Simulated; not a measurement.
CH$_{6}$AsBO$_{2}$ (SMILES COB(O)[AsH2]), singlet, at a GFN2-xTB geometry, atoms displaced at random by about 0.03 Å a coordinate; B3LYP/STO-3G, gradient.

Input for the program:
Input for the program:
```yaml
crystal:
  periodic: [false, false, false]
  atoms:
    - {symbol: B, position_ang: [-0.11418599, 0.47900798, -0.43456868]}
    - {symbol: As, position_ang: [0.29516328, -0.62542350, 1.28957061]}
    - {symbol: H, position_ang: [-0.91371834, -1.34897082, 1.14779808]}
    - {symbol: H, position_ang: [-0.43223065, 0.47771738, 2.15672376]}
    - {symbol: O, position_ang: [-0.34753766, 1.89587354, -0.51773123]}
    - {symbol: H, position_ang: [-0.29104912, 2.35317546, 0.29189497]}
    - {symbol: O, position_ang: [-0.20441103, -0.25579696, -1.52421595]}
    - {symbol: C, position_ang: [-0.45027150, 0.20112643, -2.81681300]}
    - {symbol: H, position_ang: [0.37225505, -0.11070626, -3.47996355]}
    - {symbol: H, position_ang: [-1.40190285, -0.12317373, -3.18866534]}
    - {symbol: H, position_ang: [-0.39187975, 1.25388713, -2.86771779]}
basis:
  gaussian:
    orbitals: STO-3G
hamiltonian:
  xc: b3lyp
output: {forces: true}
```

What does the program print? Leave out banner, timings and long lists.


```
Functional definition: B3LYP
550 factors; integrals over basis functions are off by at most 5.5e-5 eV
mean field evaluation 1: about -65980.8537 eV, gradient 1.9e1 eV
mean field evaluation 2: about -65980.3614 eV, gradient 2.5e1 eV
mean field evaluation 4: about -65981.9815 eV, gradient 1.4e0 eV
mean field evaluation 8: about -65981.9447 eV, gradient 1.7e-2 eV
mean field -65981.94474990 eV, -2424.7917453904 hartree, gradient 2.7e-5 eV, S^2 0.000000; 0 other end points of the search recorded, 0 dependent functions left out
the calculation of the forces begins
reference -65981.94495197 eV, -2424.7917528161 hartree; 33, 33 occupied and 11, 11 virtual orbitals, 550 factors
Total energy: -65981.94495197 eV, -2424.7917528161 hartree
Atom 0 at    -0.114186     0.479008    -0.434569 Å, force    -0.173610     2.918063     2.632626 eV/Å
Atom 1 at     0.295163    -0.625424     1.289571 Å, force    -0.288566     2.945626     0.420339 eV/Å
Atom 2 at    -0.913718    -1.348971     1.147798 Å, force    -0.939040    -0.642784    -0.079467 eV/Å
Atom 3 at    -0.432231     0.477717     2.156724 Å, force     0.965959    -1.496203    -0.899612 eV/Å
Atom 4 at    -0.347538     1.895874    -0.517731 Å, force     0.012837    -4.814673    -5.230240 eV/Å
Atom 5 at    -0.291049     2.353175     0.291895 Å, force     0.481208     2.159296     4.955396 eV/Å
Atom 6 at    -0.204411    -0.255797    -1.524216 Å, force     0.323320    -2.602535     0.761200 eV/Å
Atom 7 at    -0.450271     0.201126    -2.816813 Å, force     1.327282     0.341979    -1.535938 eV/Å
Atom 8 at     0.372255    -0.110706    -3.479964 Å, force     0.000801    -0.748737    -0.356648 eV/Å
Atom 9 at    -1.401903    -0.123174    -3.188665 Å, force    -1.310031    -0.665185    -0.601857 eV/Å
Atom 10 at    -0.391880     1.253887    -2.867718 Å, force    -0.400160     2.605154    -0.065798 eV/Å
Dipole moment:    -0.188346     0.299318    -0.180297 e Å
```
